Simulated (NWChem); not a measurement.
C2H7BFN; SMILES CNB(C)F

```xyz
12

B      0.0536     0.5145     0.0000
F      1.4063     0.4600     0.0000
C     -0.6747     1.9205     0.0000
H     -1.3196     2.0441    -0.8800
H      0.0454     2.7451     0.0000
H     -1.3196     2.0441     0.8800
N     -0.6457    -0.7035     0.0000
C     -0.0652    -2.0378     0.0000
H     -1.6569    -0.6815     0.0000
H     -0.3622    -2.6107    -0.8886
H     -0.3622    -2.6107     0.8886
H      1.0227    -1.9487     0.0000
```
Atoms are numbered in this order, from 1.

This is a stationary point of B3LYP/6-31G* (spherical d) (NWChem), point group Cs. B3LYP is NWChem's, with the RPA form of VWN correlation.

Is it a minimum? If not, what does it relax to?

No. It has an imaginary frequency of 130i cm⁻¹. Following that mode (on a finer grid) lowers the energy by 0.9 kcal/mol and ends, with real frequencies alone, at point group Cs:
```xyz
12

B      0.0256     0.5077     0.0967
F      1.3533     0.4632     0.3631
C     -0.6872     1.9132     0.0154
H     -1.7594     1.8530    -0.2038
H     -0.2222     2.5378    -0.7587
H     -0.5693     2.4612     0.9596
N     -0.6442    -0.7106    -0.0932
C     -0.0597    -2.0416    -0.0343
H     -1.6353    -0.6899    -0.2925
H     -0.1679    -2.5754    -0.9880
H     -0.5211    -2.6535     0.7524
H      1.0055    -1.9496     0.1860
```
